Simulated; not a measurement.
A set of related cells and their band gap.

Cell A: SnS (Pnma), 32 atoms in the cell, the relaxed perfect crystal repeated, atoms not moved again, k-point mesh 2×3×3 on the run's own vectors.

Cell B: a supercell of 32 sites of SnS (Pnma) with one empty Sn site amid 3 S; atoms over 4.5 Å from these centres sit 0.10 Å off their sites on average, so the host itself has distorted; spin state with PBE: run without spin, k-point mesh 2×3×3.
```xyz
31
Lattice="11.1468 0.0000 0.0000 0.0000 7.9944 0.0000 0.0000 0.0000 8.5345" Properties=species:S:1:pos:R:3 pbc="T T T"
Sn     6.8543     1.0078     1.6498
Sn     9.7603     2.9979     3.7929
Sn     1.4005     1.0966     0.5839
S      3.9857     0.8185    -0.1331
S      7.1854     2.9979     4.1435
S      2.0618     2.9979     2.2372
S      9.4899     1.0065     2.0229
Sn     6.9627     1.0155     5.9532
Sn     4.2784     2.9979     6.7415
Sn     9.8438     2.9979     8.0669
Sn     1.3234     1.0815     4.6327
S      3.9865     0.7528     4.7148
S      7.2202     2.9979     8.4262
S      1.6555     2.9979     6.4735
S      9.5594     1.0001     6.3023
Sn     6.8543     4.9880     1.6498
Sn     4.2987     6.9951     2.7005
Sn     9.8131     6.9951     3.7835
Sn     1.4005     4.8992     0.5839
S      3.9857     5.1773    -0.1331
S      7.2286     6.9951     4.1693
S      1.6962     6.9951     2.2705
S      9.4899     4.9894     2.0229
Sn     6.9627     4.9803     5.9532
Sn     3.7002     6.9951     6.6384
Sn     9.8102     6.9951     8.1290
Sn     1.3234     4.9144     4.6327
S      3.9865     5.2430     4.7148
S      7.1864     6.9951     8.4243
S      1.2673     6.9951     6.4118
S      9.5594     4.9957     6.3023
```

All numbers come from an electronic-structure code, plane waves with PAW, the program's default PAW set, cutoff 420 eV, 500 eV for r2SCAN. The structures are at rest with PBE+D3(BJ), within the held lattices; other levels are single points on them. Neutral cells; Fermi-Dirac smearing of at most 0.05 eV in the solids, energies taken to zero width. The lattices are those relaxed with PBE+D3(BJ), so at other levels the solids can be strained, which adds to the spread. Larger cells are relaxed from a start prepared with the learned potential CHGNet, on a coarser mesh till forces fall under 0.03 eV/Å, which some starts already meet. No structure search was made; lower ones may exist. Spin-orbit coupling is left out. No correction for cell size. A dispersion term ran beside these levels; it doesn't touch the electrons. Gaps are highest filled to lowest empty Kohn-Sham level on the run's k-point mesh, states of defects and surfaces included; edges off the mesh make the true gap smaller, and under 0.08 eV counts as none; a gap is called direct where the least direct separation is within 0.02 eV of it.

Q: What does r2SCAN give for the band gap of each cell (eV)?

A: 
```csv
system,r2SCAN
A,0.96
B,0.25
```

With r2SCAN the value of A exceeds that of B by 0.71 eV.

Q: How do the other levels compare?

A: 
```
system   PBE
------  ----
A       0.76
B       0.20
```

With PBE the value of A exceeds that of B by 0.56 eV.
